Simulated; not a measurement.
Band structure of LuH2 (P1, 3 atoms in the cell).

```xyz
3
Lattice="0.0000 2.4946 2.4946 2.4946 0.0000 2.4946 2.4946 2.4946 0.0000" Properties=species:S:1:pos:R:3 pbc="T T T"
Lu    -0.0964     0.0659     0.0025
H      1.2405     1.1720     1.1987
H      3.8451     3.7512     3.7879
```

Method of the run: LDA (PW92), PAW files made with PBE (plane waves).

Settings: kpoints.mp_grid.grid = 8 8 8; hamiltonian.xc = lda; hamiltonian.pseudopotentials = {kind: paw} (the program's default PAW files); scf.occupations.method = gaussian; scf.occupations.width = 0.2 eV; kpoints.band_path.npoints = 8.

The starting cell comes from a database of computed structures (which also holds hypothetical and non-ambient phases and stackings), without a prior relaxation at this level. Its atoms were displaced at random from the sites of space group no. 225. Spin-orbit coupling is off.

Levels in eV from the Fermi level, bands 11 to 17:
| point | 11 | 12 | 13 | 14 | 15 | 16 | 17 |
|---|---|---|---|---|---|---|---|
| Γ | -4.81 | -4.81 | -0.80 | 1.28 | 1.38 | 2.04 | 4.19 |
| X | -4.84 | -4.83 | -3.88 | -2.26 | 5.99 | 6.03 | 6.10 |
| W | -4.85 | -4.41 | -4.38 | -1.08 | 1.73 | 6.05 | 6.28 |
| K | -4.83 | -4.69 | -4.10 | -1.44 | 3.59 | 4.08 | 5.16 |
| L | -4.83 | -4.82 | -4.03 | 1.42 | 1.48 | 5.51 | 5.79 |
| U | -4.83 | -4.70 | -4.12 | -1.40 | 3.63 | 4.01 | 5.23 |

Bands cross the Fermi level along this path, so the cell is metallic at this level.

Keys are those of the program.
